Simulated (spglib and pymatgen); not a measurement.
## PrBi$_{2}$BrO$_{4}$ in P4/mmm

Space group P4/mmm (No. 123); a = 3.9935 Å, b = 3.9935 Å, c = 9.4653 Å, α = 90.00°, β = 90.00°, γ = 90.00°

```
atom  site  symmetry       x       y       z
----  ----  --------  ------  ------  ------
Pr      1a     4/mmm  0.0000  0.0000  0.0000
Bi      2h       4mm  0.5000  0.5000  0.2719
Br      1b     4/mmm  0.0000  0.0000  0.5000
O       4i      2mm.  0.0000  0.5000  0.1572
```

Question: List all atoms of the conventional cell.

Answer: 8 atoms, in fractional coordinates:

| atom | x | y | z |
|---|---|---|---|
| Pr | 0.0000 | 0.0000 | 0.0000 |
| Bi | 0.5000 | 0.5000 | 0.2719 |
| Bi | 0.5000 | 0.5000 | 0.7281 |
| Br | 0.0000 | 0.0000 | 0.5000 |
| O | 0.0000 | 0.5000 | 0.1572 |
| O | 0.0000 | 0.5000 | 0.8428 |
| O | 0.5000 | 0.0000 | 0.1572 |
| O | 0.5000 | 0.0000 | 0.8428 |

Structure: Materials Project mp-551900, relaxed with DFT. (spglib and pymatgen; tolerance 0.01 Å.)
